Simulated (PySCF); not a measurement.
Gas-phase reaction: C6H6 + 6 H = 3 C2H4

Computed with PySCF and rigid-rotor harmonic-oscillator thermochemistry at 1 bar. 'Table' is the NASA 1993 thermochemical table (part measured, part estimated). † marks an energy on the PBE0/def2-TZVP geometry and frequencies. MP2 freezes the core. Open shells (unrestricted): H (multiplicity 2); the rest are closed-shell singlets. MP2 isn't extrapolated to the basis-set limit.

Levels: a) PBE/def2-TZVP†; b) ωB97X-V/def2-TZVP†; c) PBE0/def2-SVP†; d) r2SCAN/def2-TZVP†; e) MP2/def2-SVP†.

Question: Order the levels by the distance of their ΔH°(298 K) from the table for this reaction, closest first.

Answer: b (+29 kJ), d (+55 kJ), a (+80 kJ), c (+112 kJ), e (+183 kJ)

The table gives -1233 kJ. The order holds for this reaction alone, and for the 1993 entries, some of which have been revised since.
